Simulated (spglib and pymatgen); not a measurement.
Film: Ni3Pt, Pm-3m (No. 221), a = b = c = 3.6246 Å, α = β = γ = 90.00°.

Substrate: Cu, Fm-3m (No. 225), a = b = c = 3.5774 Å, α = β = γ = 90.00°; face (001).

Problem. How well do low-index faces of Ni3Pt match Cu (001)? Give a small common cell within about 3 % in length and 1 % in angle.

Solution. One answer among several that fit: lattice matching after Zur and McGill, cells up to 250 Å², about 3 % in length and 1 % in angle, strain as put on the film; geometry alone, chemistry at the interface ignored.

```
film face  film meshes  substrate meshes  area (Å²)  side 1 (Å)  side 2 (Å)  angle (°)  strain 1 (%)  strain 2 (%)
---------  -----------  ----------------  ---------  ----------  ----------  ---------  ------------  ------------
(001)                1                 2       12.8        3.58        3.58       90.0          -1.3          -1.3
(110)                5                14       89.6        3.58       25.04       90.0          -1.3          -2.3
(111)                4                14       89.6        5.06       17.71       90.0          -1.3          -0.3
(211)                2                10       64.0        5.06       12.65       90.0          -1.3          +0.7
```

Cu: The structure is the DFT-relaxed one (GGA, GGA+U or r2SCAN) of Materials Project entry mp-30.

Structure: Materials Project mp-12798, relaxed with DFT. By spglib and pymatgen, symprec 0.01 Å.
